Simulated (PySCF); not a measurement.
Gas-phase reaction: 2 C2F5 + 3 F2 ⇌ 4 CF4

Computed with PySCF and rigid-rotor harmonic-oscillator thermochemistry at 1 bar. † marks an energy on the PBE0/def2-TZVP geometry and frequencies; other levels use their own. Open shells (unrestricted): C2F5 (multiplicity 2); the rest are closed-shell singlets. C2F5: computed as isolated molecules; such fragments, hydroxides, amides, oligomers or adducts are transient or little studied in the gas.

PBE/def2-TZVP† gives ΔH°(298 K) = -1831 kJ.

**Question.** What do LDA/def2-TZVP†, PBE0/def2-TZVP, BLYP/def2-TZVP† give?

**Answer.** LDA/def2-TZVP†: -2009 kJ; PBE0/def2-TZVP: -1936 kJ; BLYP/def2-TZVP†: -1777 kJ. For scale, ΔH°(298 K) is -1831 kJ at this level, -1957 kJ at ωB97M-V/def2-TZVP†, and runs from -2086 to -1777 kJ over the 18 levels computed.
